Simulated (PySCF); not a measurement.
Gas-phase reaction: BF₂ + 2 H → BH₂ + F₂

Energies from PySCF, thermal terms from the rigid-rotor harmonic-oscillator model, ideal gas at 1 bar. Table values come from the NASA 1993 polynomials. After a fit of one offset per element over all species, the range-separated, M06-2X, PBE0/def2-QZVP and CCSD(T)/def2-TZVPP enthalpies, where run, lie to one side of the table for BF₂ (+92 kJ/mol), BH₂ (+121 kJ/mol): a fault of the table's entry, another state or a shared error of the levels is possible; this was not checked at source. S°(298 K) at PBE0/def2-TZVP differs from the NASA 1993 table for BH₂ (+14 J/mol/K); whether the harmonic model or the table's entry is off was not settled. † marks an energy on the PBE0/def2-TZVP geometry and frequencies; other levels use their own. MP2 and CCSD(T) freeze the core. 6-31G* has spherical d functions here. Open shells (unrestricted): BF₂ (multiplicity 2), H (multiplicity 2), BH₂ (multiplicity 2); the rest are closed-shell singlets. B3LYP is the form with VWN-RPA correlation. For this reaction the table lies outside the span of B3LYP, CCSD(T), M06-2X, MP2, PBE0, r2SCAN, ωB97M-V, ωB97X-V in their largest bases here; which side is off was not settled. MP2 isn't extrapolated to the basis-set limit; its ΔH°(298 K) is 462.2 kJ in def2-SVP and 440.9 kJ in def2-TZVPP. CCSD(T) isn't extrapolated to the basis-set limit; its ΔH°(298 K) is 402.9 kJ in def2-SVP and 383.0 kJ in def2-TZVPP. The harmonic model lacks anharmonicity and excited electronic states, which grow with temperature; levels with a mode under 35 cm⁻¹ are left out. The table's entry may be an old estimate for BF₂, BH₂ (not checked at source).

```csv
level,"ΔH°(298 K), kJ",minus table,"ΔG°(1200 K), kJ"
table,354.8,-,478.1
B3LYP/6-31G*,362.0,7.2,469.9
CCSD(T)/def2-SVP†,402.9,48.1,511.2
CCSD(T)/def2-TZVPP†,383.0,28.2,491.3
HF/6-31G*,508.7,153.9,617.7
MP2/def2-SVP†,462.2,107.4,570.5
PBE/def2-TZVP†,381.5,26.7,489.8
LDA/def2-TZVP†,389.8,35.0,498.0
```
